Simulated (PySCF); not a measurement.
Gas-phase reaction: 3 GaOH + 2 H2 + N2 = 2 GaNH2 + Ga(OH)3

Computed with PySCF and rigid-rotor harmonic-oscillator thermochemistry at 1 bar. † marks an energy on the PBE0/def2-TZVP geometry and frequencies; other levels use their own. CCSD(T) freezes the core. All species are closed-shell singlets. Ga: all electrons, no relativistic terms. GaOH, GaNH2, Ga(OH)3: computed as isolated molecules; such fragments, hydroxides, amides, oligomers or adducts are transient or little studied in the gas. CCSD(T) isn't extrapolated to the basis-set limit.

| level | ΔH°(298 K), kJ |
|---|---|
| CCSD(T)/def2-SVP† | ___ |
| CCSD(T)/def2-TZVPP† | -108 |
| HF/def2-TZVP† | -54 |
| M06-2X/def2-TZVP† | -118 |
| PBE0/def2-TZVP | -128 |
| ωB97M-V/def2-TZVP† | ___ |
| ωB97X-V/def2-TZVP† | ___ |

Question: Fill in the missing entries.

Answer: 
- CCSD(T)/def2-SVP†, ΔH°(298 K), kJ: -75
- ωB97M-V/def2-TZVP†, ΔH°(298 K), kJ: -91
- ωB97X-V/def2-TZVP†, ΔH°(298 K), kJ: -111
